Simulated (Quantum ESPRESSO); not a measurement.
# Magnetic state of MnZn3 from several starts, part 3 of 3

Aim: find out which collinear order of MnZn3 costs least.

Quantum ESPRESSO 7.5; PBE; plane waves with GBRV 1.5 PBE potentials, no spin-orbit coupling.

So far. Step 7 (Ranking): An order is kept where moments of 0.15 μB or more survive with the typed signs; meshes match where a doubled cell samples the same k points as the first cell.

### 9. Another way to count moments

Level of this step: PBE; plane waves with GBRV 1.5 PBE potentials, no spin-orbit coupling, projections on orthogonalised atomic orbitals (Quantum ESPRESSO).

projwfc.x projects the saved states on orthogonalised atomic orbitals of the pseudopotential files.

What it wrote:

```text
[banner, memory and clock lines left out]
Program PROJWFC v.7.5 starts

     [... lines left out ...]
     IMPORTANT: XC functional enforced from input :
     Exchange-correlation= PBE
                           (   1   4   3   4   0   0   0)
     Any further DFT definition will be discarded
     Please, verify this is what you really want

     G-vector sticks info

     Check: negative core charge=   -0.000030

     Gaussian broadening (read from input): ngauss,degauss=   0    0.010000

     Calling projwave ....

  Problem Sizes
  natomwfc =          104
  nbnd     =           95
  nkstot   =           90
  npwx     =         3348
  nkb      =          144

     Atomic states used for projection
     (read from pseudopotential files):

     state #   1: atom   1 (Mn1), wfc  1 (l=0 m= 1)
     state #   2: atom   1 (Mn1), wfc  2 (l=1 m= 1)
     state #   3: atom   1 (Mn1), wfc  2 (l=1 m= 2)
     state #   4: atom   1 (Mn1), wfc  2 (l=1 m= 3)
     state #   5: atom   1 (Mn1), wfc  3 (l=0 m= 1)
     state #   6: atom   1 (Mn1), wfc  4 (l=2 m= 1)
     state #   7: atom   1 (Mn1), wfc  4 (l=2 m= 2)
     state #   8: atom   1 (Mn1), wfc  4 (l=2 m= 3)
     state #   9: atom   1 (Mn1), wfc  4 (l=2 m= 4)
     state #  10: atom   1 (Mn1), wfc  4 (l=2 m= 5)
     state #  11: atom   1 (Mn1), wfc  5 (l=1 m= 1)
     state #  12: atom   1 (Mn1), wfc  5 (l=1 m= 2)
     state #  13: atom   1 (Mn1), wfc  5 (l=1 m= 3)
     state #  14: atom   2 (Mn2), wfc  1 (l=0 m= 1)
     state #  15: atom   2 (Mn2), wfc  2 (l=1 m= 1)
     state #  16: atom   2 (Mn2), wfc  2 (l=1 m= 2)
     state #  17: atom   2 (Mn2), wfc  2 (l=1 m= 3)
     state #  18: atom   2 (Mn2), wfc  3 (l=0 m= 1)
     state #  19: atom   2 (Mn2), wfc  4 (l=2 m= 1)
     state #  20: atom   2 (Mn2), wfc  4 (l=2 m= 2)
     state #  21: atom   2 (Mn2), wfc  4 (l=2 m= 3)
     state #  22: atom   2 (Mn2), wfc  4 (l=2 m= 4)
     state #  23: atom   2 (Mn2), wfc  4 (l=2 m= 5)
     state #  24: atom   2 (Mn2), wfc  5 (l=1 m= 1)
     state #  25: atom   2 (Mn2), wfc  5 (l=1 m= 2)
     state #  26: atom   2 (Mn2), wfc  5 (l=1 m= 3)
     state #  27: atom   3 (Zn ), wfc  1 (l=0 m= 1)
     state #  28: atom   3 (Zn ), wfc  2 (l=1 m= 1)
     state #  29: atom   3 (Zn ), wfc  2 (l=1 m= 2)
     state #  30: atom   3 (Zn ), wfc  2 (l=1 m= 3)
     state #  31: atom   3 (Zn ), wfc  3 (l=2 m= 1)
     state #  32: atom   3 (Zn ), wfc  3 (l=2 m= 2)
     state #  33: atom   3 (Zn ), wfc  3 (l=2 m= 3)
     state #  34: atom   3 (Zn ), wfc  3 (l=2 m= 4)
     state #  35: atom   3 (Zn ), wfc  3 (l=2 m= 5)
     state #  36: atom   3 (Zn ), wfc  4 (l=0 m= 1)
     state #  37: atom   3 (Zn ), wfc  5 (l=1 m= 1)
     state #  38: atom   3 (Zn ), wfc  5 (l=1 m= 2)
     state #  39: atom   3 (Zn ), wfc  5 (l=1 m= 3)
     state #  40: atom   4 (Zn ), wfc  1 (l=0 m= 1)
[...]
state #  93: atom   8 (Zn ), wfc  2 (l=1 m= 1)
     state #  94: atom   8 (Zn ), wfc  2 (l=1 m= 2)
     state #  95: atom   8 (Zn ), wfc  2 (l=1 m= 3)
     state #  96: atom   8 (Zn ), wfc  3 (l=2 m= 1)
     state #  97: atom   8 (Zn ), wfc  3 (l=2 m= 2)
     state #  98: atom   8 (Zn ), wfc  3 (l=2 m= 3)
     state #  99: atom   8 (Zn ), wfc  3 (l=2 m= 4)
     state # 100: atom   8 (Zn ), wfc  3 (l=2 m= 5)
     state # 101: atom   8 (Zn ), wfc  4 (l=0 m= 1)
     state # 102: atom   8 (Zn ), wfc  5 (l=1 m= 1)
     state # 103: atom   8 (Zn ), wfc  5 (l=1 m= 2)
     state # 104: atom   8 (Zn ), wfc  5 (l=1 m= 3)

 [... projections of the bands left out ...]

Lowdin Charges:

     Atom #   1: total charge =  15.2078, s =  2.2488, p =  7.2303, d =  5.7287,
                 spin up      =   9.3208, s =  1.1411,
                 spin up      =   9.3208, p =  3.6590, pz=  1.2174, px=  1.2242, py=  1.2174,
                 spin up      =   9.3208, d =  4.5208, dz2=  0.9270, dxz=  0.8789, dyz=  0.8953, dx2-y2=  0.9408, dxy=  0.8789,
                 spin down    =   5.8870, s =  1.1078,
                 spin down    =   5.8870, p =  3.5713, pz=  1.1892, px=  1.1930, py=  1.1892,
                 spin down    =   5.8870, d =  1.2079, dz2=  0.1246, dxz=  0.2590, dyz=  0.3996, dx2-y2=  0.1657, dxy=  0.2590,
                 polarization =   3.4339, s =  0.0333, p =  0.0876, d =  3.3129,
     Atom #   2: total charge =  15.2078, s =  2.2488, p =  7.2303, d =  5.7287,
                 spin up      =   5.8869, s =  1.1078,
                 spin up      =   5.8869, p =  3.5713, pz=  1.1892, px=  1.1930, py=  1.1892,
                 spin up      =   5.8869, d =  1.2079, dz2=  0.1246, dxz=  0.2590, dyz=  0.3996, dx2-y2=  0.1657, dxy=  0.2590,
                 spin down    =   9.3208, s =  1.1411,
                 spin down    =   9.3208, p =  3.6590, pz=  1.2174, px=  1.2242, py=  1.2174,
                 spin down    =   9.3208, d =  4.5208, dz2=  0.9270, dxz=  0.8789, dyz=  0.8953, dx2-y2=  0.9408, dxy=  0.8789,
                 polarization =  -3.4339, s = -0.0333, p = -0.0876, d = -3.3129,
     Atom #   3: total charge =  19.9337, s =  2.5894, p =  7.4096, d =  9.9346,
                 spin up      =   9.9668, s =  1.2947,
                 spin up      =   9.9668, p =  3.7048, pz=  1.2398, px=  1.2253, py=  1.2398,
                 spin up      =   9.9668, d =  4.9673, dz2=  0.9954, dxz=  0.9936, dyz=  0.9898, dx2-y2=  0.9948, dxy=  0.9936,
                 spin down    =   9.9668, s =  1.2947,
                 spin down    =   9.9668, p =  3.7048, pz=  1.2398, px=  1.2253, py=  1.2398,
                 spin down    =   9.9668, d =  4.9673, dz2=  0.9954, dxz=  0.9936, dyz=  0.9898, dx2-y2=  0.9948, dxy=  0.9936,
                 polarization =  -0.0000, s =  0.0000, p = -0.0000, d = -0.0000,
     Atom #   4: total charge =  19.9337, s =  2.5894, p =  7.4096, d =  9.9346,
                 spin up      =   9.9668, s =  1.2947,
                 spin up      =   9.9668, p =  3.7048, pz=  1.2398, px=  1.2253, py=  1.2398,
                 spin up      =   9.9668, d =  4.9673, dz2=  0.9954, dxz=  0.9936, dyz=  0.9898, dx2-y2=  0.9948, dxy=  0.9936,
                 spin down    =   9.9668, s =  1.2947,
                 spin down    =   9.9668, p =  3.7048, pz=  1.2398, px=  1.2253, py=  1.2398,
                 spin down    =   9.9668, d =  4.9673, dz2=  0.9954, dxz=  0.9936, dyz=  0.9898, dx2-y2=  0.9948, dxy=  0.9936,
                 polarization =  -0.0000, s =  0.0000, p = -0.0000, d = -0.0000,
     Atom #   5: total charge =  19.9148, s =  2.5832, p =  7.3965, d =  9.9350,
                 spin up      =   9.9574, s =  1.2916,
                 spin up      =   9.9574, p =  3.6983, pz=  1.2372, px=  1.2337, py=  1.2273,
                 spin up      =   9.9574, d =  4.9675, dz2=  0.9956, dxz=  0.9892, dyz=  0.9940, dx2-y2=  0.9948, dxy=  0.9938,
                 spin down    =   9.9574, s =  1.2916,
                 spin down    =   9.9574, p =  3.6983, pz=  1.2372, px=  1.2337, py=  1.2273,
                 spin down    =   9.9574, d =  4.9675, dz2=  0.9956, dxz=  0.9892, dyz=  0.9940, dx2-y2=  0.9948, dxy=  0.9938,
                 polarization =  -0.0000, s = -0.0000, p = -0.0000, d = -0.0000,
     Atom #   6: total charge =  19.9148, s =  2.5832, p =  7.3965, d =  9.9350,
                 spin up      =   9.9574, s =  1.2916,
                 spin up      =   9.9574, p =  3.6983, pz=  1.2372, px=  1.2337, py=  1.2273,
                 spin up      =   9.9574, d =  4.9675, dz2=  0.9956, dxz=  0.9892, dyz=  0.9940, dx2-y2=  0.9948, dxy=  0.9938,
                 spin down    =   9.9574, s =  1.2916,
                 spin down    =   9.9574, p =  3.6983, pz=  1.2372, px=  1.2337, py=  1.2273,
                 spin down    =   9.9574, d =  4.9675, dz2=  0.9956, dxz=  0.9892, dyz=  0.9940, dx2-y2=  0.9948, dxy=  0.9938,
                 polarization =  -0.0000, s = -0.0000, p = -0.0000, d = -0.0000,
     Atom #   7: total charge =  19.9148, s =  2.5832, p =  7.3965, d =  9.9350,
                 spin up      =   9.9574, s =  1.2916,
                 spin up      =   9.9574, p =  3.6983, pz=  1.2273, px=  1.2337, py=  1.2372,
                 spin up      =   9.9574, d =  4.9675, dz2=  0.9943, dxz=  0.9938, dyz=  0.9940, dx2-y2=  0.9962, dxy=  0.9892,
                 spin down    =   9.9574, s =  1.2916,
                 spin down    =   9.9574, p =  3.6983, pz=  1.2273, px=  1.2337, py=  1.2372,
                 spin down    =   9.9574, d =  4.9675, dz2=  0.9943, dxz=  0.9938, dyz=  0.9940, dx2-y2=  0.9962, dxy=  0.9892,
                 polarization =  -0.0000, s = -0.0000, p = -0.0000, d = -0.0000,
     Atom #   8:
```

It took 5.2 s on 4 MPI ranks of Intel Xeon 6975P-C (Granite Rapids), shared host; peak memory 0.45 GiB; 21 s of CPU time.

| atom | moment in the sphere (μB) | Löwdin moment (μB) | Löwdin charge (e) |
| --- | --- | --- | --- |
| Mn1 | 3.171 | 3.434 | 15.208 |
| Mn2 | -3.171 | -3.434 | 15.208 |
| Zn3 | 0.000 | 0.000 | 19.934 |
| Zn4 | 0.000 | 0.000 | 19.934 |
| Zn5 | 0.000 | 0.000 | 19.915 |
| Zn6 | 0.000 | 0.000 | 19.915 |
| Zn7 | 0.000 | 0.000 | 19.915 |
| Zn8 | 0.000 | 0.000 | 19.915 |

### 10. Outcome

| Quantity | Value |
| --- | --- |
| lowest state found | antiferromagnetic (from antiferro q=(0,1/2,1/2) +-) |
| largest site moment | 3.17 μB |
| next state with moments | antiferromagnetic, 23.6 meV a seeded atom higher |
| state without moments | 705 meV a seeded atom higher |

**Reading.** The largest moment reads 3.17 μB in the sphere and 3.43 μB by Löwdin projection; a site moment hangs on how space is shared out. This is the lowest of 5 collinear or spinless starts, no proof of the ground state.

[Logs and program files are shortened in this print: banners, set-up blocks, solver, clock and traceback lines can be left out without a mark of their own.]

[Logs are printed without paths, hosts, clocks, repeated set-up lines and the standing remarks that a program may print on its own settings, such as how far it seeks lower states.]

[Hosts, paths, dates, database ids (printed as entryN), source tags and the programs' standing remarks are cut or masked in the printed files.]

[Where a cell is said to come from a database of computed structures, the database is the Materials Project.]
